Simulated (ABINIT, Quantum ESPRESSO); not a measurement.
A Quantum ESPRESSO input for a self-consistent single point of YC2 (P1, 3 atoms in the cell) (DFT, PBEsol, plane waves, SSSP 1.1.2 efficiency (PBE) pseudopotentials):

```fortran
&control
   calculation = 'scf',
   prefix = 'run',
   outdir = './out',
   pseudo_dir = './',
   verbosity = 'high',
   tprnfor = .true.,
   tstress = .true.,
/
&system
   ibrav = 0,
   celldm(1) = 7.6329629010,
   nat = 3,
   ntyp = 2,
   ecutwfc = 45,
   ecutrho = 360,
   occupations = 'smearing',
   smearing = 'fermi-dirac',
   degauss = 0.0073499,
   input_dft = 'pbesol',
/
&electrons
   conv_thr = 1e-10,
   mixing_beta = 0.7,
/
ATOMIC_SPECIES
Y     88.9058  Y_pbe_v1.uspp.F.UPF
C     12.0110  C.pbe-n-kjpaw_psl.1.0.0.UPF
ATOMIC_POSITIONS bohr
Y     0.0840606805   -0.0495852839   -0.0419615155
C    -0.1066300551    0.0601028485    7.1092299604
C     0.0225693746   -0.0105175646    4.6228041292
K_POINTS automatic
7 7 9  0 0 0
CELL_PARAMETERS alat
  -0.4547570160     0.4547570160     0.7657624389
   0.4547570160    -0.4547570160     0.7657624389
   0.4547570160     0.4547570160    -0.7657624389
```

Task: Give the ABINIT input for the same structure, mesh, smearing and functional.

Result: One input that does it (others would too):

```
# YC2, PseudoDojo nc-sr-04 PBEsol standard
pp_dirpath "./"
pseudos "Y.upf, C.upf"
acell 3*1.0
rprim
        -3.4711434320    3.4711434320    5.8450362870
         3.4711434320   -3.4711434320    5.8450362870
         3.4711434320    3.4711434320   -5.8450362870
natom 3
ntypat 2
znucl 39 6
typat 1 2 2
xcart
        -3.3870827515    3.4215581481    5.8030747715
         3.3645133769    3.5312462805    1.2641936733
         0.0225693746   -0.0105175646    4.6228041292
ecut 41 Ha
ixc -116133
occopt 3
tsmear 0.1 eV
nband 15
kptopt 1
ngkpt 7 7 9
nshiftk 1
shiftk 0 0 0
nstep 50
tolvrs 1.0e-10
prtwf 0
prtden 0
enunit 1
```

Basis settings and potentials, where a program has them, do not carry over. This input uses DFT, PBEsol, plane waves, norm-conserving pseudopotentials (PseudoDojo nc-sr-04 PBEsol standard).

The starting cell comes from a database of computed structures (which also holds hypothetical and non-ambient phases and stackings), without a prior relaxation at this level. Its atoms were displaced at random from the sites of space group no. 139.
